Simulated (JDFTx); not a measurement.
An input for a modified build of JDFTx (VPt(001), linear PCM (GLSSA13), water, 1 M NaCl; bohr, hartree) and the course of its log:

```
lattice \
  5.0763145968 0.0000000000 0.0000000000 \
  0.0000000000 5.0763145968 0.0000000000 \
  0.0000000000 0.0000000000 37.6055498801
coords-type Lattice
ion Pt 0.0000000000 0.0000000000 0.0000000000 0
ion V 0.5000000000 0.5000000000 -0.0978035180 0
ion V 0.5000000000 0.5000000000 0.0978035180 0
ion-species pseudo/pt_pbe_v1.4.upf
ion-species pseudo/v_pbe_v1.4.upf
elec-cutoff 20 100
elec-ex-corr gga-PBE
coulomb-interaction Slab 001
coulomb-truncation-embed 0 0 0
kpoint-folding 8 8 1
elec-smearing Fermi 0.01
elec-n-bands 30
target-mu -0.172354
electronic-scf nIterations 100 energyDiffThreshold 1e-07
fluid LinearPCM
pcm-variant GLSSA13
fluid-solvent H2O
fluid-cation Na+ 1
fluid-anion Cl- 1
fluid-minimize nIterations 400 knormThreshold 1e-12
wavefunction read f0.wfns
elec-initial-eigenvals f0.eigenvals
elec-initial-fillings read f0.fillings
fluid-initial-state f0.fluidState
dump-name f0_u4.$VAR
dump End State Ecomponents EigStats BandEigs Forces ElecDensity IonicPositions Fillings Kpoints Dtot FluidDebug BoundCharge FluidDensity
```

```
[one cycle in 5 is shown, and the last three; fluid-solver lines are left out]
	FillingsUpdate:  mu: -0.172354000  nElectrons: 39.454161
SCF: Cycle:  0   G: -222.751252638494492   dG: +2.373e+00   |Residual|: 2.777e-01   |deigs|: 1.047e-05
	FillingsUpdate:  mu: -0.172354000  nElectrons: 41.499412
SCF: Cycle:  5   G: -225.046475798890270   dG: +3.267e-03   |Residual|: 5.752e-02   |deigs|: 8.487e-04
	FillingsUpdate:  mu: -0.172354000  nElectrons: 40.887133
SCF: Cycle: 10   G: -224.661174036712652   dG: -1.687e-01   |Residual|: 1.214e-01   |deigs|: 1.560e-03
	FillingsUpdate:  mu: -0.172354000  nElectrons: 41.379384
SCF: Cycle: 15   G: -225.015666685914653   dG: -1.520e-01   |Residual|: 5.671e-02   |deigs|: 2.044e-03
	FillingsUpdate:  mu: -0.172354000  nElectrons: 39.373886
SCF: Cycle: 20   G: -223.215891007536015   dG: +1.500e+00   |Residual|: 2.742e-01   |deigs|: 1.077e-02
	FillingsUpdate:  mu: -0.172354000  nElectrons: 37.967171
SCF: Cycle: 25   G: -220.780336285040931   dG: -1.246e+00   |Residual|: 4.235e-01   |deigs|: 4.970e-03
	FillingsUpdate:  mu: -0.172354000  nElectrons: 41.875237
SCF: Cycle: 30   G: -225.124553442270809   dG: -2.445e-02   |Residual|: 9.040e-03   |deigs|: 1.403e-03
	FillingsUpdate:  mu: -0.172354000  nElectrons: 41.451745
SCF: Cycle: 35   G: -225.076239951634221   dG: -1.032e-01   |Residual|: 6.140e-02   |deigs|: 2.407e-03
	FillingsUpdate:  mu: -0.172354000  nElectrons: 40.194878
SCF: Cycle: 40   G: -224.330522490620325   dG: +2.502e-02   |Residual|: 1.751e-01   |deigs|: 3.596e-03
	FillingsUpdate:  mu: -0.172354000  nElectrons: 40.842020
SCF: Cycle: 45   G: -224.890374705195882   dG: -2.321e-01   |Residual|: 1.215e-01   |deigs|: 3.054e-03
	FillingsUpdate:  mu: -0.172354000  nElectrons: 42.910954
SCF: Cycle: 50   G: -224.569201076394251   dG: -8.268e-01   |Residual|: 1.289e-01   |deigs|: 4.835e-03
	FillingsUpdate:  mu: -0.172354000  nElectrons: 41.709932
SCF: Cycle: 55   G: -225.131264245634583   dG: -9.126e-01   |Residual|: 2.939e-02   |deigs|: 1.110e-02
	FillingsUpdate:  mu: -0.172354000  nElectrons: 40.558962
SCF: Cycle: 60   G: -224.581287884586658   dG: +2.819e-01   |Residual|: 1.466e-01   |deigs|: 2.910e-03
	FillingsUpdate:  mu: -0.172354000  nElectrons: 46.178768
SCF: Cycle: 65   G: -217.090516084133412   dG: +7.262e+00   |Residual|: 5.874e-01   |deigs|: 4.478e-02
	FillingsUpdate:  mu: -0.172354000  nElectrons: 34.858378
SCF: Cycle: 70   G: -214.340414048487560   dG: -7.324e+00   |Residual|: 7.182e-01   |deigs|: 1.076e-01
	FillingsUpdate:  mu: -0.172354000  nElectrons: 42.654696
SCF: Cycle: 75   G: -224.631123472584960   dG: -7.718e-01   |Residual|: 1.474e-01   |deigs|: 2.789e-02
	FillingsUpdate:  mu: -0.172354000  nElectrons: 35.634304
SCF: Cycle: 80   G: -217.838831503599465   dG: +5.728e+00   |Residual|: 6.472e-01   |deigs|: 3.154e-02
	FillingsUpdate:  mu: -0.172354000  nElectrons: 40.970069
SCF: Cycle: 85   G: -225.136459324482246   dG: -1.861e-02   |Residual|: 5.715e-02   |deigs|: 2.672e-03
	FillingsUpdate:  mu: -0.172354000  nElectrons: 39.189489
SCF: Cycle: 90   G: -224.168668689585672   dG: -1.382e+00   |Residual|: 2.458e-01   |deigs|: 1.001e-02
	FillingsUpdate:  mu: -0.172354000  nElectrons: 40.213225
SCF: Cycle: 95   G: -224.931125775395117   dG: -1.418e-01   |Residual|: 1.170e-01   |deigs|: 2.450e-03
	FillingsUpdate:  mu: -0.172354000  nElectrons: 38.651559
SCF: Cycle: 97   G: -223.789985074157329   dG: +5.540e-01   |Residual|: 2.865e-01   |deigs|: 6.046e-03
	FillingsUpdate:  mu: -0.172354000  nElectrons: 39.226544
SCF: Cycle: 98   G: -224.353391519244212   dG: -5.634e-01   |Residual|: 2.109e-01   |deigs|: 5.911e-03
	FillingsUpdate:  mu: -0.172354000  nElectrons: 39.780842
SCF: Cycle: 99   G: -224.754924180674806   dG: -4.015e-01   |Residual|: 1.619e-01   |deigs|: 5.385e-03
SCF: None of the convergence criteria satisfied after 100 iterations.
IonicMinimize: Iter:   0  G: -224.754924180674806  |grad|_K:  0.000e+00
IonicMinimize: Converged (|grad|_K<1.000000e-04).
```

This run gave no converged result. The electronic loop ended without meeting its threshold, so the last energy, electron count and forces aren't results.
